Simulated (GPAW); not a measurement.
## Work function of 2H-ZrBr2 monolayer at several levels

How far do functional and basis move the work function of 2H-ZrBr2 monolayer? Where a layer proves gapped, the work function hangs on where the smearing puts the Fermi level, and the band edges take its place.

Calculated with GPAW 26.7.0; GPAW, PAW setups; layer in a repeated cell with vacuum, relaxation of atoms and in-plane cell, in the first sound run; inputs show where later runs differ.

## 1. Starting point

The cell holds 3 atoms: 2 Br and 1 Zr. Cell: a = 3.798 Å, b = 3.798 Å, c = 19.741 Å, α = 90.0°, β = 90.0°, γ = 120.0°. Vacuum lies along c.

Structure file:

```cif
data_structure
_symmetry_space_group_name_H-M 'P 1'
_symmetry_Int_Tables_number 1
_cell_length_a 3.7983
_cell_length_b 3.7983
_cell_length_c 19.7415
_cell_angle_alpha 90.000
_cell_angle_beta 90.000
_cell_angle_gamma 120.000
_cell_volume 246.65
loop_
_atom_site_label
_atom_site_type_symbol
_atom_site_fract_x
_atom_site_fract_y
_atom_site_fract_z
_atom_site_occupancy
Br1 Br 0.33333 0.66667 0.40524 1
Zr2 Zr 0.00000 0.00000 0.50000 1
Br3 Br 0.33333 0.66667 0.59476 1
```

## 2. Relaxation

The atoms are relaxed first, since the surface dipole, and with it the work function, follows the positions of the outer layers.

Input file run.py:

```python
import json
import numpy as np
from ase import Atoms
from ase.filters import FrechetCellFilter
from ase.optimize import BFGS
from gpaw import GPAW, PW

slab = Atoms(
    ['Br', 'Zr', 'Br'],
    positions=[
        [-0.00000, 2.19295, 8.00000],
        [0.00000, 0.00000, 9.87077],
        [-0.00000, 2.19295, 11.74154]],
    cell=[[3.7983, 0.0, 0.0], [-1.89915, 3.28942, 0.0], [0.0, 0.0, 19.7415]],
    pbc=[True, True, True])

slab.calc = GPAW(mode=PW(600), xc='PBE', kpts={'size': (9, 9, 1), 'gamma': True},
                 occupations={'name': 'fermi-dirac', 'width': 0.05}, nbands='160%',
                 convergence={'density': 1e-05}, maxiter=200,
                 symmetry={'tolerance': 1e-3}, txt='slab.txt')
result = {}
# The in-plane cell is free; stress needs a cell that repeats along all three vectors
path = []
opt = BFGS(FrechetCellFilter(slab, mask=[1, 1, 0, 0, 0, 1]), maxstep=0.2)
opt.attach(lambda: path.append((slab.get_potential_energy(), slab.positions.tolist(), slab.get_forces().tolist())))
result['relaxed'] = bool(opt.run(fmax=0.02, steps=45))
result['path'] = path
result['cell'] = slab.cell.tolist()
print('in-plane lattice', slab.cell.cellpar().round(4)[[0, 1, 5]])
energy = slab.get_potential_energy()
fermi = slab.calc.get_fermi_level()
v = slab.calc.get_electrostatic_potential().mean((0, 1)) - fermi
n = slab.calc.get_pseudo_density().mean((0, 1))
L = slab.cell[2, 2]
z = np.arange(len(v)) * L / len(v)
low, high = slab.positions[:, 2].min(), slab.positions[:, 2].max()
below, above = np.interp([low - 5.8, high + 5.8], z, v)
slopes = [np.interp(x, z, np.gradient(v, z)) for x in (low - 5.8, high + 5.8)]
eps = np.array([[slab.calc.get_eigenvalues(k, s) for k in range(len(slab.calc.get_ibz_k_points()))]
                for s in range(slab.calc.get_number_of_spins())]) - fermi
top, bottom = eps[eps < 0].max(), eps[eps > 0].min()
dipole = slab.get_dipole_moment()[2]
print(f'energy {energy:.4f} eV, Fermi level {fermi:.4f} eV, dipole {dipole:.5f} e A')
print(f'potential 5.8 A off the faces, from the Fermi level: lower {below:.4f} eV, upper {above:.4f} eV')
print(f'slope of the potential there: lower {slopes[0]:.5f}, upper {slopes[1]:.5f} eV/A')
print(f'nearest levels on the mesh: {top:.4f} and {bottom:.4f} eV')
print('magnetic moment', round(slab.get_magnetic_moment(), 3))
result.update(energy=energy, fermi=fermi, dipole=dipole, below=below, above=above, slopes=slopes, edges=[top, bottom],
              z=z.tolist(), v=v.tolist(), n=n.tolist(), positions=slab.positions.tolist(),
              forces=slab.get_forces(apply_constraint=False).tolist(), moments=slab.get_magnetic_moments().tolist())
json.dump(result, open('result.json', 'w'))
```

Started as:

```bash
OMP_NUM_THREADS=1 OPENBLAS_NUM_THREADS=1 python run.py
```

The log of the run:

```text
Step          Energy          fmax
BFGS:    0      -14.264411        1.452875
BFGS:    1      -14.340095        1.309771
BFGS:    2      -14.564756        0.573682
BFGS:    3      -14.589799        0.196830
BFGS:    4      -14.591983        0.180198
BFGS:    5      -14.595262        0.202201
BFGS:    6      -14.599203        0.163720
BFGS:    7      -14.601872        0.071036
BFGS:    8      -14.602558        0.019818
in-plane lattice [  3.5578   3.5578 120.    ]
energy -14.6025 eV, Fermi level 0.3702 eV, dipole 0.00044 e A
potential 5.8 A off the faces, from the Fermi level: lower 3.2938 eV, upper 3.2921 eV
slope of the potential there: lower 0.00038, upper 0.00040 eV/A
nearest levels on the mesh: -0.3974 and 0.4599 eV
magnetic moment 0.0
```

The job ended after 5.2 min (1 thread of Arm Neoverse V1, shared host; peak memory 0.38 GiB).

Numbers from this step:

* dipole along the normal: 4.39e-4 e·Å
* levels nearest the Fermi level on the mesh: -0.3974, 0.4599 eV from the Fermi level

The electrostatic potential energy of an electron (without an applied field's), less the Fermi level, planar mean by z:

z (Å), electrostatic potential energy of an electron (without an applied field's), less the Fermi level, planar mean (eV) and a bar from the least value:
```
      0.0        3.3 ##############################
      0.5        3.3 ##############################
      1.0        3.3 ##############################
      1.5        3.3 ##############################
      2.0        3.3 ##############################
      2.5        3.3 ##############################
      3.0        3.3 ##############################
      3.5        3.3 ##############################
      4.0        3.3 ##############################
      4.5        3.3 ##############################
      5.0        3.3 ##############################
      5.5        3.3 ##############################
      6.0        3.2 ##############################
      6.5        2.9 #############################
      7.0        1.5 ###########################
      7.5       -5.0 ##################
      8.0      -16.0 ###
      8.5       -8.6 #############
      9.0       -4.9 ##################
      9.5      -13.4 ######
     10.0      -18.0 
     10.5       -7.9 ##############
     11.0       -5.1 ##################
     11.5      -14.3 #####
     12.0      -11.2 ##########
     12.5       -0.6 #########################
     13.0        2.5 #############################
     13.5        3.1 ##############################
     14.0        3.3 ##############################
     14.5        3.3 ##############################
     15.0        3.3 ##############################
     15.5        3.3 ##############################
     16.0        3.3 ##############################
     16.5        3.3 ##############################
     17.0        3.3 ##############################
     17.5        3.3 ##############################
     18.0        3.3 ##############################
     18.5        3.3 ##############################
     19.0        3.3 ##############################
     19.5        3.3 ##############################
```

The pseudo valence density, planar mean oscillates, so the rows of the table below give means over windows of 1 Å about each position, cut where the curve ends. Its maxima inside the range that stand out by 2 % of the span (Å: e/Å³): 8.5: 0.406, 9.9: 1.01, 11.3: 0.406. Its minima: 9.0: 0.296, 10.8: 0.296.

The pseudo valence density, planar mean by z; means over each step:

| z (Å) | pseudo valence density, planar mean (e/Å³) |
| --- | --- |
| 4 | 1.6e-5 |
| 5 | 2.8e-4 |
| 6 | 0.00635 |
| 7 | 0.130 |
| 8 | 0.366 |
| 9 | 0.374 |
| 10 | 0.742 |
| 11 | 0.354 |
| 12 | 0.332 |
| 13 | 0.0655 |
| 14 | 0.00284 |
| 15 | 1.3e-4 |
| 16 | 7.5e-6 |

The relaxation lowered the energy of the cell by 0.338 eV (energies extrapolated to zero smearing; the optimiser's log prints free energies). The largest force left on a free atom is 0.012 eV/Å.

## 3. Plane waves, PBE

The work function is the vacuum plateau of the electrostatic potential less the Fermi level; a dipole layer lets the two faces have plateaus of their own.

This step: GPAW, PAW setups; slab in vacuum (GPAW 26.7.0).

The cell differs from the one that the last finished run ended in (c 19.741 → 19.655 Å).

run.py, as its differences from that of step 2:

```diff
@@ -3,4 +3,2 @@
 from ase import Atoms
-from ase.filters import FrechetCellFilter
-from ase.optimize import BFGS
 from gpaw import GPAW, PW
@@ -10,21 +8,14 @@
     positions=[
-        [-0.00000, 2.19295, 8.00000],
-        [0.00000, 0.00000, 9.87077],
-        [-0.00000, 2.19295, 11.74154]],
-    cell=[[3.7983, 0.0, 0.0], [-1.89915, 3.28942, 0.0], [0.0, 0.0, 19.7415]],
-    pbc=[True, True, True])
+        [-0.00000, 2.05412, 8.00000],
+        [-0.00000, 0.00000, 9.82764],
+        [-0.00000, 2.05412, 11.65527]],
+    cell=[[3.55785, 0.0, 0.0], [-1.77892, 3.08118, 0.0], [0.0, 0.0, 19.6553]],
+    pbc=[True, True, False])
 
-slab.calc = GPAW(mode=PW(600), xc='PBE', kpts={'size': (9, 9, 1), 'gamma': True},
+slab.calc = GPAW(mode=PW(400), xc='PBE', kpts={'size': (9, 9, 1), 'gamma': True},
                  occupations={'name': 'fermi-dirac', 'width': 0.05}, nbands='160%',
                  convergence={'density': 1e-05}, maxiter=200,
+                 poissonsolver={'dipolelayer': 'xy'},
                  symmetry={'tolerance': 1e-3}, txt='slab.txt')
 result = {}
-# The in-plane cell is free; stress needs a cell that repeats along all three vectors
-path = []
-opt = BFGS(FrechetCellFilter(slab, mask=[1, 1, 0, 0, 0, 1]), maxstep=0.2)
-opt.attach(lambda: path.append((slab.get_potential_energy(), slab.positions.tolist(), slab.get_forces().tolist())))
-result['relaxed'] = bool(opt.run(fmax=0.02, steps=45))
-result['path'] = path
-result['cell'] = slab.cell.tolist()
-print('in-plane lattice', slab.cell.cellpar().round(4)[[0, 1, 5]])
 energy = slab.get_potential_energy()
```

The log of the run:

```text
energy -14.5322 eV, Fermi level 0.3852 eV, dipole -0.00033 e A
potential 5.8 A off the faces, from the Fermi level: lower 3.2915 eV, upper 3.2967 eV
slope of the potential there: lower -0.00003, upper 0.00003 eV/A
nearest levels on the mesh: -0.3970 and 0.4595 eV
magnetic moment 0.0
```

It took 21 s on 1 thread; peak memory 0.19 GiB.

This step gave:

* dipole along the normal: -3.30e-4 e·Å
* levels nearest the Fermi level on the mesh: -0.3970, 0.4595 eV from the Fermi level
* upper work function: 3.297 eV
* lower work function: 3.292 eV
* upper ionisation energy: 3.694 eV

Electrostatic potential energy of an electron (without an applied field's), less the Fermi level, planar mean against z:

| z (Å) | electrostatic potential energy of an electron (without an applied field's), less the Fermi level, planar mean (eV) |
| --- | --- |
| 0.0 | 3.29 |
| 0.5 | 3.29 |
| 1.0 | 3.29 |
| 1.5 | 3.29 |
| 2.0 | 3.29 |
| 2.5 | 3.29 |
| 3.0 | 3.29 |
| 3.5 | 3.29 |
| 4.0 | 3.29 |
| 4.5 | 3.29 |
| 5.0 | 3.29 |
| 5.5 | 3.27 |
| 6.0 | 3.20 |
| 6.5 | 2.87 |
| 7.0 | 1.20 |
| 7.5 | -6.03 |
| 8.0 | -16.2 |
| 8.5 | -7.77 |
| 9.0 | -5.23 |
| 9.5 | -14.4 |
| 10.0 | -17.4 |
| 10.5 | -7.17 |
| 11.0 | -5.53 |
| 11.5 | -15.0 |
| 12.0 | -10.1 |
| 12.5 | -0.0943 |
| 13.0 | 2.61 |
| 13.5 | 3.15 |
| 14.0 | 3.27 |
| 14.5 | 3.29 |
| 15.0 | 3.29 |
| 15.5 | 3.30 |
| 16.0 | 3.30 |
| 16.5 | 3.30 |
| 17.0 | 3.30 |
| 17.5 | 3.30 |
| 18.0 | 3.30 |
| 18.5 | 3.30 |
| 19.0 | 3.30 |
| 19.5 | 3.30 |

The pseudo valence density, planar mean oscillates, so the rows of the table below give means over windows of 0.5 Å about each position, cut where the curve ends. Its maxima inside the range that stand out by 2 % of the span (Å: e/Å³): 8.39: 0.407, 9.83: 1.01, 11.26: 0.407. Its minima: 9.01: 0.299, 10.65: 0.299.

The pseudo valence density, planar mean by z; means over each step:

z (Å), pseudo valence density, planar mean (e/Å³) and a bar:
```
      4.5       0.00 
      5.0       0.00 
      5.5       0.00 
      6.0       0.01 
      6.5       0.03 #
      7.0       0.13 #####
      7.5       0.31 ###########
      8.0       0.37 #############
      8.5       0.38 ##############
      9.0       0.33 ############
      9.5       0.68 #########################
     10.0       0.82 ##############################
     10.5       0.38 ##############
     11.0       0.35 #############
     11.5       0.38 ##############
     12.0       0.35 #############
     12.5       0.18 #######
     13.0       0.05 ##
     13.5       0.01 
     14.0       0.00 
     14.5       0.00 
     15.0       0.00
```

The layer is gapped, so the Fermi level lies somewhere inside the gap, set by smearing and numerics, and these work functions are no property of the material; the band edges below the vacuum level are. The potential is flat to 2.9e-5 eV/Å where it is read, so the vacuum is wide enough.

## 4. OptPBE vdW: xc = "optPBE-vdW"

The same geometry under optPBE-vdW, to see how far the functional moves the levels against the vacuum (the van der Waals functionals take revPBE setups).

run.py, as its differences from that of step 3:

```diff
@@ -14,3 +14,3 @@
 
-slab.calc = GPAW(mode=PW(400), xc='PBE', kpts={'size': (9, 9, 1), 'gamma': True},
+slab.calc = GPAW(mode=PW(400), xc='optPBE-vdW', kpts={'size': (9, 9, 1), 'gamma': True},
                  occupations={'name': 'fermi-dirac', 'width': 0.05}, nbands='160%',
```

The log of the run:

```text
energy -51.6845 eV, Fermi level 0.1787 eV, dipole -0.00033 e A
potential 5.8 A off the faces, from the Fermi level: lower 3.5637 eV, upper 3.5688 eV
slope of the potential there: lower -0.00004, upper 0.00004 eV/A
nearest levels on the mesh: -0.3941 and 0.4565 eV
magnetic moment 0.0
```

It took 30 s on 1 thread; peak memory 0.35 GiB.

Numbers from this step:

```yaml
levels_nearest_the_fermi_level_on_the_mesh: -0.3941, 0.4565 eV from the Fermi level
upper_work_function: 3.569 eV
lower_work_function: 3.564 eV
upper_ionisation_energy: 3.963 eV
```

Table of electrostatic potential energy of an electron (without an applied field's), less the Fermi level, planar mean by z:

| z (Å) | electrostatic potential energy of an electron (without an applied field's), less the Fermi level, planar mean (eV) |
| --- | --- |
| 0.0 | 3.57 |
| 0.5 | 3.56 |
| 1.0 | 3.56 |
| 1.5 | 3.56 |
| 2.0 | 3.56 |
| 2.5 | 3.56 |
| 3.0 | 3.56 |
| 3.5 | 3.56 |
| 4.0 | 3.56 |
| 4.5 | 3.56 |
| 5.0 | 3.56 |
| 5.5 | 3.54 |
| 6.0 | 3.45 |
| 6.5 | 3.09 |
| 7.0 | 1.37 |
| 7.5 | -5.91 |
| 8.0 | -16.1 |
| 8.5 | -7.72 |
| 9.0 | -5.23 |
| 9.5 | -14.4 |
| 10.0 | -17.4 |
| 10.5 | -7.16 |
| 11.0 | -5.51 |
| 11.5 | -14.9 |
| 12.0 | -9.95 |
| 12.5 | 0.0626 |
| 13.0 | 2.82 |
| 13.5 | 3.40 |
| 14.0 | 3.53 |
| 14.5 | 3.56 |
| 15.0 | 3.57 |
| 15.5 | 3.57 |
| 16.0 | 3.57 |
| 16.5 | 3.57 |
| 17.0 | 3.57 |
| 17.5 | 3.57 |
| 18.0 | 3.57 |
| 18.5 | 3.57 |
| 19.0 | 3.57 |
| 19.5 | 3.57 |

Table of pseudo valence density, planar mean by z:

| z (Å) | pseudo valence density, planar mean (e/Å³) |
| --- | --- |
| 0.00 | 0 |
| 0.61 | 0 |
| 1.02 | 0 |
| 1.64 | 0 |
| 2.05 | 0 |
| 2.66 | 0 |
| 3.07 | 1.7e-6 |
| 3.69 | 8.4e-6 |
| 4.30 | 4.2e-5 |
| 4.71 | 1.3e-4 |
| 5.32 | 6.9e-4 |
| 5.73 | 0.00225 |
| 6.35 | 0.0148 |
| 6.76 | 0.0543 |
| 7.37 | 0.281 |
| 7.98 | 0.351 |
| 8.39 | 0.408 |
| 9.01 | 0.297 |
| 9.42 | 0.557 |
| 10.03 | 0.850 |
| 10.44 | 0.363 |
| 11.06 | 0.370 |
| 11.47 | 0.383 |
| 12.08 | 0.356 |
| 12.69 | 0.102 |
| 13.10 | 0.0284 |
| 13.72 | 0.00416 |
| 14.13 | 0.00123 |
| 14.74 | 2.2e-4 |
| 15.15 | 7.3e-5 |
| 15.77 | 1.4e-5 |
| 16.38 | 3.1e-6 |
| 16.79 | 1.2e-6 |
| 17.40 | 0 |
| 17.81 | 0 |
| 18.43 | 0 |
| 18.84 | 0 |
| 19.45 | 0 |

Force by atom:

| atom | x (eV/Å) | y (eV/Å) | z (eV/Å) | size |
| --- | --- | --- | --- | --- |
| Br1 | 0.000 | 0.000 | -0.260 | 0.260 |
| Zr2 | 0.000 | 0.000 | 0.000 | 0.000 |
| Br3 | 0.000 | 0.000 | 0.260 | 0.260 |

The highest filled level lies 0.394 eV under the Fermi level, so the ionisation energy from the upper face is 3.569 + 0.394 = 3.963 eV, against 3.694 eV in the base run.

## 5. Self-consistent run: xc = "vdW-DF2"

The same geometry under vdW-DF2, to see how far the functional moves the levels against the vacuum (the van der Waals functionals take revPBE setups).

run.py, as its differences from that of step 4:

```diff
@@ -14,3 +14,3 @@
 
-slab.calc = GPAW(mode=PW(400), xc='optPBE-vdW', kpts={'size': (9, 9, 1), 'gamma': True},
+slab.calc = GPAW(mode=PW(400), xc='vdW-DF2', kpts={'size': (9, 9, 1), 'gamma': True},
                  occupations={'name': 'fermi-dirac', 'width': 0.05}, nbands='160%',
```

The log of the run:

```text
energy -229.0764 eV, Fermi level 0.0826 eV, dipole -0.00033 e A
potential 5.8 A off the faces, from the Fermi level: lower 3.7330 eV, upper 3.7382 eV
slope of the potential there: lower -0.00013, upper 0.00013 eV/A
nearest levels on the mesh: -0.3950 and 0.4577 eV
magnetic moment 0.0
```

Run time: 33 s. Hardware: 1 thread; peak memory 0.35 GiB.

This step gave:

| Property | Result |
| --- | --- |
| levels nearest the Fermi level on the mesh | -0.3950, 0.4577 eV from the Fermi level |
| upper work function | 3.738 eV |
| lower work function | 3.733 eV |
| upper ionisation energy | 4.133 eV |

The highest filled level lies 0.395 eV under the Fermi level, so the ionisation energy from the upper face is 3.738 + 0.395 = 4.133 eV, against 3.694 eV in the base run.

## 6. Self-consistent run: xc = "LDA"

The same geometry under LDA, to see how far the functional moves the levels against the vacuum.

run.py, as its differences from that of step 5:

```diff
@@ -14,3 +14,3 @@
 
-slab.calc = GPAW(mode=PW(400), xc='vdW-DF2', kpts={'size': (9, 9, 1), 'gamma': True},
+slab.calc = GPAW(mode=PW(400), xc='LDA', kpts={'size': (9, 9, 1), 'gamma': True},
                  occupations={'name': 'fermi-dirac', 'width': 0.05}, nbands='160%',
```

The log of the run:

```text
energy -16.4714 eV, Fermi level 0.1237 eV, dipole -0.00033 e A
potential 5.8 A off the faces, from the Fermi level: lower 3.5432 eV, upper 3.5484 eV
slope of the potential there: lower -0.00003, upper 0.00003 eV/A
nearest levels on the mesh: -0.3813 and 0.4434 eV
magnetic moment 0.0
```

Wall time 20 s (1 thread); peak memory 0.18 GiB.

Numbers from this step:

```yaml
levels_nearest_the_fermi_level_on_the_mesh: -0.3813, 0.4434 eV from the Fermi level
upper_work_function: 3.548 eV
lower_work_function: 3.543 eV
upper_ionisation_energy: 3.930 eV
```

Electrostatic potential energy of an electron (without an applied field's), less the Fermi level, planar mean against z:

| z (Å) | electrostatic potential energy of an electron (without an applied field's), less the Fermi level, planar mean (eV) |
| --- | --- |
| 0.0 | 3.55 |
| 0.5 | 3.54 |
| 1.0 | 3.54 |
| 1.5 | 3.54 |
| 2.0 | 3.54 |
| 2.5 | 3.54 |
| 3.0 | 3.54 |
| 3.5 | 3.54 |
| 4.0 | 3.54 |
| 4.5 | 3.54 |
| 5.0 | 3.54 |
| 5.5 | 3.52 |
| 6.0 | 3.46 |
| 6.5 | 3.12 |
| 7.0 | 1.45 |
| 7.5 | -5.77 |
| 8.0 | -15.9 |
| 8.5 | -7.47 |
| 9.0 | -4.93 |
| 9.5 | -14.1 |
| 10.0 | -17.2 |
| 10.5 | -6.87 |
| 11.0 | -5.24 |
| 11.5 | -14.7 |
| 12.0 | -9.78 |
| 12.5 | 0.154 |
| 13.0 | 2.86 |
| 13.5 | 3.41 |
| 14.0 | 3.52 |
| 14.5 | 3.54 |
| 15.0 | 3.55 |
| 15.5 | 3.55 |
| 16.0 | 3.55 |
| 16.5 | 3.55 |
| 17.0 | 3.55 |
| 17.5 | 3.55 |
| 18.0 | 3.55 |
| 18.5 | 3.55 |
| 19.0 | 3.55 |
| 19.5 | 3.55 |

The highest filled level lies 0.381 eV under the Fermi level, so the ionisation energy from the upper face is 3.548 + 0.381 = 3.930 eV, against 3.694 eV in the base run.

## 7. Self-consistent run: xc = "revPBE"

The same geometry under revPBE, to see how far the functional moves the levels against the vacuum.

run.py, as its differences from that of step 6:

```diff
@@ -14,3 +14,3 @@
 
-slab.calc = GPAW(mode=PW(400), xc='LDA', kpts={'size': (9, 9, 1), 'gamma': True},
+slab.calc = GPAW(mode=PW(400), xc='revPBE', kpts={'size': (9, 9, 1), 'gamma': True},
                  occupations={'name': 'fermi-dirac', 'width': 0.05}, nbands='160%',
```

The log of the run:

```text
energy -13.6648 eV, Fermi level 0.4772 eV, dipole -0.00033 e A
potential 5.8 A off the faces, from the Fermi level: lower 3.1909 eV, upper 3.1961 eV
slope of the potential there: lower -0.00003, upper 0.00003 eV/A
nearest levels on the mesh: -0.4028 and 0.4657 eV
magnetic moment 0.0
```

It took 21 s on 1 thread; peak memory 0.19 GiB.

This step gave:

* levels nearest the Fermi level on the mesh: -0.4028, 0.4657 eV from the Fermi level
* upper work function: 3.196 eV
* lower work function: 3.191 eV
* upper ionisation energy: 3.599 eV

The highest filled level lies 0.403 eV under the Fermi level, so the ionisation energy from the upper face is 3.196 + 0.403 = 3.599 eV, against 3.694 eV in the base run.

[end of part 1 of 2]

[Logs are printed without paths, hosts, clocks, repeated set-up lines and the standing remarks that a program may print on its own settings, such as how far it seeks lower states.]

[Hosts, paths, dates, database ids (printed as entryN), source tags and the programs' standing remarks are cut or masked in the printed files.]
